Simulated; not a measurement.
DFT, PBE, plane waves, the program's default PAW files: Ru(0001) slab of 4 layers, 1x1, N adatom, atoms displaced (Ru4N), unrelaxed, 5 atoms. Basis and mesh were picked for this test and aren't claimed converged.

| Property | Value |
|---|---|
| cell | 2.71, 2.71, 18.02 Å; 90, 90, 60° |
| distance to the nearest atom | 2.03 to 2.63 Å |
| task | single point |
| k mesh | 10×10×1 |
| hamiltonian.xc | pbe |
| kind of files | paw |
| scf.occupations.method | fermi_dirac |
| scf.occupations.width | 0.05 eV |
| scf.initial_density.chi_scale | 0.1 |
| output.forces | true |
| binding of workers (--pin) | off |
| k-point pools (--kpoint-pools) | 1 |
| memory maximum (--max-ram) | 8GiB |
| accuracy | medium (default) |
| basis.precision | auto (default) |
| basis.xc_grid | 2 (default) |
| scf.eigensolver.kind | auto (default) |
| scf.convergence.dr2_threshold | 1e-07 (default) |
| scf.lower_state_search | light (default) |
| k-points after symmetry | 52 |
| bands at the start | 41 |
| electrons | 69 |
| plane waves at Γ | 2275 |
| cutoff (eV) | 420 |
| FFT grid | 20×20×125 |
| symmetry operations | 1 |

One run each.

All on 4 threads. Base settings, kept where nothing else is said: scf.mixing.algorithm = auto (default), scf.mixing.preconditioner = auto (default), scf.algorithm = auto (default) (scf.mixing.beta, scf.mixing.ndim, scf.mixing.q_tf not set). The settings tried:…
- scf.mixing.algorithm = anderson, scf.mixing.ndim = 16
- scf.mixing.ndim = 4
- scf.mixing.algorithm = broyden, scf.mixing.beta = 0.1
- scf.mixing.algorithm = broyden, scf.mixing.preconditioner = kerker, scf.mixing.q_tf = 1.5 1/Å
- scf.mixing.algorithm = anderson, scf.mixing.ndim = 4
- scf.mixing.preconditioner = local_kerker
- scf.mixing.algorithm = broyden, scf.mixing.preconditioner = kerker
- scf.mixing.algorithm = broyden, scf.mixing.preconditioner = none
- scf.mixing.algorithm = broyden, scf.mixing.beta = 1
- scf.mixing.algorithm = anderson
- scf.mixing.preconditioner = none
- scf.mixing.algorithm = broyden
- scf.mixing.ndim = 16
- scf.mixing.algorithm = msr1
- scf.mixing.algorithm = broyden, scf.mixing.beta = 0.3
- scf.mixing.preconditioner = kerker
- scf.mixing.algorithm = broyden, scf.mixing.beta = 0.7
- scf.mixing.algorithm = broyden, scf.mixing.preconditioner = kerker, scf.mixing.q_tf = 0.5 1/Å
- scf.mixing.algorithm = anderson, scf.mixing.ndim = 1
- scf.mixing.preconditioner = kerker_dos
- scf.mixing.preconditioner = ldos
- scf.algorithm = direct_min
- the base settings

Task: Which settings need the fewest SCF iterations (all cycles of the run, searches included), which the most, and do any fail to converge?

Result: Fewest SCF iterations (all cycles of the run, searches included): scf.algorithm = direct_min (11). Most among those that reach the base run's result: scf.mixing.preconditioner = kerker_dos (48). No count from: scf.mixing.algorithm = anderson, scf.mixing.ndim = 1 (unfinished when stopped at the time that we allowed, after 36 SCF iterations (all cycles of the run, searches included)). All the others converged.

```tsv
setting	SCF iterations (all cycles of the run, searches included)	applications of H to a band	end
scf.algorithm = direct_min	11	476033	converged
the base settings	15	188790	converged
scf.mixing.algorithm = msr1	15	188790	converged
scf.mixing.preconditioner = ldos	15	188790	converged
scf.mixing.ndim = 4	16	189302	converged
scf.mixing.ndim = 16	17	189723	converged
scf.mixing.algorithm = broyden, scf.mixing.beta = 0.3	19	112570	converged
scf.mixing.algorithm = broyden, scf.mixing.beta = 0.7	21	225980	converged
scf.mixing.algorithm = anderson	22	297882	converged
scf.mixing.preconditioner = local_kerker	23	168995	converged
scf.mixing.algorithm = broyden, scf.mixing.beta = 0.1	23	102163	converged
scf.mixing.algorithm = broyden, scf.mixing.preconditioner = kerker, scf.mixing.q_tf = 0.5 1/Å	23	211605	converged
scf.mixing.algorithm = broyden	24	319336	converged
scf.mixing.algorithm = broyden, scf.mixing.preconditioner = none	24	280590	converged
scf.mixing.algorithm = broyden, scf.mixing.beta = 1	24	319336	converged
scf.mixing.algorithm = anderson, scf.mixing.ndim = 4	24	432466	converged
scf.mixing.algorithm = anderson, scf.mixing.ndim = 16	25	290842	converged
scf.mixing.preconditioner = none	32	303511	converged
scf.mixing.algorithm = broyden, scf.mixing.preconditioner = kerker, scf.mixing.q_tf = 1.5 1/Å	34	144543	converged
scf.mixing.algorithm = broyden, scf.mixing.preconditioner = kerker	37	131662	converged
scf.mixing.preconditioner = kerker	40	142289	converged
scf.mixing.preconditioner = kerker_dos	48	202285	converged
```

An iteration's cost differs between solvers, so these counts don't give the time.

Keys are those of the program.
